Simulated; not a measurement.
## Habitual settings against a tight run: TePd3 (P1, 4 atoms in the cell)

Self-consistent single point.

```yaml
crystal:
  lattice:
    - [-2.25031, 2.25031, 3.32972]
    - [2.25031, -2.25031, 3.32972]
    - [2.25031, 2.25031, -3.32972]
  atoms:
    - { symbol: Te, position: [0.99311, 0.99961, 0.98993] }
    - { symbol: Pd, position: [0.75492, 0.24654, 0.50721] }
    - { symbol: Pd, position: [0.24932, 0.75321, 0.49945] }
    - { symbol: Pd, position: [0.50265, 0.50065, 0.00341] }
```

Method of the run: PBEsol, PAW files made with PBE (plane waves).

Base settings: basis.ecutwfc = 420 eV; kpoints.mp_grid.grid = 7 7 8; hamiltonian.xc = pbesol; hamiltonian.pseudopotentials = {kind: paw} (the program's default PAW files); scf.occupations.method = cold; scf.occupations.width = 0.272 eV.

Tight run (finer mesh or higher cutoff; not a proven limit): basis.ecutwfc: 420 eV → 590 eV; kpoints.mp_grid.grid: 7 7 8 → 10 10 11; scf.convergence.dr2_threshold: default (1e-07 eV) → 1e-09 eV. It gave Fermi level (on the code's own zero) 18.17 eV; pressure -4.69 GPa; largest force (vector length) 0.245 eV/Å.

Quick runs, as changes from the base:
- A: the base itself
- B: basis.ecutwfc: 420 eV → 210 eV; kpoints.mp_grid.grid: 7 7 8 → 2 2 2; scf.occupations.method: cold → methfessel_paxton; scf.occupations.width: 0.272 eV → 0.5 eV; kpoints.mp_grid.shift: default → 0.5 0.5 0.5
- C: basis.ecutwfc: 420 eV → 295 eV; kpoints.mp_grid.grid: 7 7 8 → 4 4 4; scf.occupations.method: cold → fermi_dirac; scf.occupations.width: 0.272 eV → 0.2 eV
- D: basis.ecutwfc: 420 eV → 250 eV; kpoints.mp_grid.grid: 7 7 8 → 1 1 1
- E: basis.ecutwfc: 420 eV → 295 eV; kpoints.mp_grid.grid: 7 7 8 → 8 8 8; kpoints.mp_grid.shift: default → 0.5 0.5 0.5
- F: basis.ecutwfc: 420 eV → 335 eV; kpoints.mp_grid.grid: 7 7 8 → 2 2 2

Energies are extrapolated to zero smearing width, which holds to low order in the width alone.

Dashes: time of B, C, D, F, under 30 s.

The count of work is k-points × plane waves × bands × iterations; it is no time. Core times come from one kind of shared machine and are given to one figure; runs under 30 s give none.

Pressures in the table are the program's without its Pulay estimate, at a fixed set of plane waves; the tight run's value above holds the estimate.

The starting cell comes from a database of computed structures (which also holds hypothetical and non-ambient phases and stackings), without a prior relaxation at this level. Its atoms were displaced at random from the sites of space group no. 139. Spin polarisation is off. In the base run, with a pressure of about -5 GPa the cell is away from its equilibrium volume at this level.

| run | energy less tight (meV/atom) | pressure less tight (GPa) | largest miss in a force vector (eV/Å) | count of work / tight | core time / tight (rough) |
|---|---|---|---|---|---|
| A | 0.8 | -0.01 | 0.004 | 0.18 | 0.2 |
| B | 6089.3 | -301.96 | 0.258 | 0.0013 | – |
| C | 158.1 | -13.64 | 0.025 | 0.019 | – |
| D | 3011.7 | -49.36 | 0.297 | 0.00045 | – |
| E | 148.1 | -14.21 | 0.016 | 0.13 | 0.1 |
| F | -62.2 | -4.35 | 0.088 | 0.0049 | – |

Among the runs at the tight run's level, the energy misses run from 0.8 to 6089.3 meV/atom.

Keys are those of the program.
